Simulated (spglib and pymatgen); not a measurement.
A powder of La3BeGaS7 is hexagonal.

Simulated powder pattern, Cu Kα, λ = 1.54184 Å (kinematic, ideal powder, no thermal factors, no anomalous dispersion; the 18 strongest lines at most, above 1 %, up to 2θ = 90°):

| 2θ (°) | I/Imax (%) |
|---|---|
| 10.01 | 25 |
| 17.81 | 82 |
| 22.83 | 65 |
| 24.99 | 97 |
| 26.69 | 100 |
| 29.63 | 21 |
| 30.60 | 37 |
| 33.87 | 76 |
| 34.56 | 44 |
| 36.07 | 53 |
| 36.67 | 31 |
| 39.70 | 75 |
| 40.30 | 69 |
| 47.13 | 34 |
| 47.31 | 30 |
| 47.83 | 29 |
| 49.64 | 36 |
| 59.48 | 23 |

Q: Assign Miller indices and find the cell.

A: Centring P, a = 10.2029 Å, b = 10.2029 Å, c = 6.0300 Å, α = 90.00°, β = 90.00°, γ = 120.00°. Lines: 10.01° (1 0 -1 0), 17.81° (1 0 -1 1), 22.83° (1 1 -2 1), 24.99° (2 0 -2 1), 26.69° (2 1 -3 0), 29.63° (0002), 30.60° (1 2 -3 1)+(2 1 -3 1), 33.87° (3 0 -3 1), 34.56° (1 1 -2 2), 36.07° (2 0 -2 2), 36.67° (3 1 -4 0)+(1 3 -4 0), 39.70° (1 3 -4 1)+(3 1 -4 1), 40.30° (2 1 -3 2)+(1 2 -3 2), 47.13° (1 4 -5 0)+(4 1 -5 0), 47.31° (2 3 -5 1)+(3 2 -5 1), 47.83° (1 3 -4 2)+(3 1 -4 2), 49.64° (4 1 -5 1)+(1 4 -5 1), 59.48° (1 3 -4 3)+(3 1 -4 3). The structure behind the pattern has space group P6₃ (No. 173); the lines alone need not fix it.

Coordinates from mp-1191615 of the Materials Project (computed, not measured). Analysis: spglib and pymatgen, 0.01 Å.
